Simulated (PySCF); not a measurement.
Gas-phase reaction: CH₂CF₂ + 3 C₂H₆ ⇌ 2 F + 4 C₂H₅

Energies from PySCF (xtb for GFN2), thermal terms from the rigid-rotor harmonic-oscillator model, ideal gas at 1 bar. S°(298 K) at PBE0/def2-TZVP differs from the NASA 1993 table for C₂H₅ (+9 J/mol/K); whether the harmonic model or the table's entry is off was not settled. † marks an energy on the PBE0/def2-TZVP geometry and frequencies; other levels use their own. CCSD(T) freezes the core. 6-31G* has spherical d functions here. Open shells (unrestricted): F (multiplicity 2, electronic degeneracy 6), C₂H₅ (multiplicity 2); the rest are closed-shell singlets. GFN2 has no spin-polarisation term. Spin-orbit splitting is ignored; it lowers the true energy and changes the entropy of F. B3LYP is the form with VWN-RPA correlation. CCSD(T) isn't extrapolated to the basis-set limit; its ΔH°(298 K) is 1191.3 kJ in def2-SVP and 1216.2 kJ in def2-TZVPP. The harmonic model lacks anharmonicity and excited electronic states, which grow with temperature; levels with a mode under 35 cm⁻¹ are left out. Internal rotation in C₂H₆, C₂H₅ is treated as a harmonic vibration of one conformer, which makes the entropy rough.

```json
[
 {"level": "B3LYP/def2-TZVP†", "ΔE electronic, kJ": "1242", "ΔH°(298 K), kJ": "1197", "ΔS°(298 K), J/K": "399", "ΔG°(1200 K), kJ": "693"},
 {"level": "BLYP/def2-TZVP†", "ΔE electronic, kJ": "1266", "ΔH°(298 K), kJ": "1221", "ΔS°(298 K), J/K": "399", "ΔG°(1200 K), kJ": "717"},
 {"level": "CCSD(T)/def2-TZVPP†", "ΔE electronic, kJ": "1261", "ΔH°(298 K), kJ": "1216", "ΔS°(298 K), J/K": "399", "ΔG°(1200 K), kJ": "712"},
 {"level": "GFN2-xTB", "ΔE electronic, kJ": "1472", "ΔH°(298 K), kJ": "1424", "ΔS°(298 K), J/K": "409", "ΔG°(1200 K), kJ": "907"},
 {"level": "HF/6-31G*", "ΔE electronic, kJ": "810", "ΔH°(298 K), kJ": "759", "ΔS°(298 K), J/K": "390", "ΔG°(1200 K), kJ": "262"},
 {"level": "PBE/def2-TZVP†", "ΔE electronic, kJ": "1311", "ΔH°(298 K), kJ": "1266", "ΔS°(298 K), J/K": "399", "ΔG°(1200 K), kJ": "762"},
 {"level": "PBE0/def2-QZVP†", "ΔE electronic, kJ": "1243", "ΔH°(298 K), kJ": "1198", "ΔS°(298 K), J/K": "399", "ΔG°(1200 K), kJ": "694"},
 {"level": "ωB97M-V/def2-TZVP†", "ΔE electronic, kJ": "1295", "ΔH°(298 K), kJ": "1250", "ΔS°(298 K), J/K": "399", "ΔG°(1200 K), kJ": "746"}
]
```
ΔH° is lowest at HF/6-31G* and highest at GFN2-xTB. No reference value is set beside these.
